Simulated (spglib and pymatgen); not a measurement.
Sm$_{3}$Y: a form to analyse

The cell below is in an arbitrary setting: basis, origin, orientation and order of atoms are not standard.

```
Sm3Y
1.0
    0.00000     0.00000     5.89392
   -3.69365     6.39759     0.00000
   -3.69365    -6.39759     0.00000
Sm Y
6 2
Direct
  0.88338   0.52870   0.01637
  0.38338   0.19176   0.84789
  0.38338   0.69718   0.35331
  0.88338   0.52870   0.52179
  0.38338   0.19176   0.35331
  0.88338   0.02328   0.01637
  0.38338   0.69356   0.85151
  0.88338   0.02690   0.51817
```

**Question.** Reduce this cell to its standard setting and name the space group.

**Answer.** Hexagonal, point group 6/mmm, Pearson symbol hP8; the primitive cell holds 8 atoms. Sites, in one of the equivalent choices of origin:

Space group P6₃/mmc (No. 194); a = 7.3873 Å, b = 7.3873 Å, c = 5.8939 Å, α = 90.00°, β = 90.00°, γ = 120.00°

```tsv
atom	site	symmetry	x	y	z
Sm	6h	mm2	0.1685	0.3369	0.2500
Y	2d	-6m2	0.6667	0.3333	0.2500
```

Coordinates from mp-979234 of the Materials Project (computed, not measured). (spglib and pymatgen; tolerance 0.01 Å.)
